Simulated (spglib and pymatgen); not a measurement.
```
CELL_PARAMETERS angstrom
      0.00000     4.30297     4.30297
      4.30297     0.00000     4.30297
      4.30297     4.30297     0.00000
ATOMIC_POSITIONS crystal
  K  0.25000 0.25000 0.25000
  K  0.75000 0.75000 0.75000
  Na 0.50000 0.50000 0.50000
  Pd 0.00000 0.00000 0.00000
  F  0.23874 0.23874 0.76126
  F  0.76126 0.76126 0.23874
  F  0.76126 0.23874 0.23874
  F  0.23874 0.76126 0.76126
  F  0.23874 0.76126 0.23874
  F  0.76126 0.23874 0.76126
```

Question: Compute the reciprocal basis b1, b2, b3 (a_i·b_j = 2π δ_ij).

Answer: rows in 1/Å:
```
-0.7301   0.7301   0.7301
 0.7301  -0.7301   0.7301
 0.7301   0.7301  -0.7301
```

Zone volume 1.557 Å⁻³.

Question: Reduce the Γ-centred 10×10×10 Monkhorst–Pack mesh by symmetry and time reversal: how many points are left?

Answer: 47 of 1000.

The structure is the DFT-relaxed one (GGA, GGA+U or r2SCAN) of Materials Project entry mp-1111627. Worked out with spglib and pymatgen to 0.01 Å.
